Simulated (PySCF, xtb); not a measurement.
Si(H)2(Cl)(OH) (ClH3OSi), SMILES Cl[SiH2]O.

Coordinates come from a r2SCAN-D4/def2-TZVP optimisation. Other conformers were not sampled.

Calculation: IEF-PCM-PBE0/def2-SVP in PySCF 2.14.0.

The values are the electrostatic part of the solvation free energy, E(continuum) − E(gas) at the gas-phase geometry, in a cavity of scaled van der Waals radii (PySCF's table); cavitation and dispersion terms are not included. In vacuum the orbital gap is 9.50 eV. The dipole moment in vacuum is 1.56 D.

```json
[
 {"solvent": "water", "ε": "78.36", "ΔG(elec) (kcal/mol)": "-4.3", "dipole (D)": "1.91", "gap (eV)": "9.76"},
 {"solvent": "dimethylsulfoxide", "ε": "46.83", "ΔG(elec) (kcal/mol)": "-4.2", "dipole (D)": "1.91", "gap (eV)": "9.76"},
 {"solvent": "acetonitrile", "ε": "35.69", "ΔG(elec) (kcal/mol)": "-4.2", "dipole (D)": "1.90", "gap (eV)": "9.75"}
]
```

For comparison, GFN2-xTB/ALPB(water) (xtb, at the GFN2-xTB geometry, all terms of that model) gives -4.2 kcal/mol.
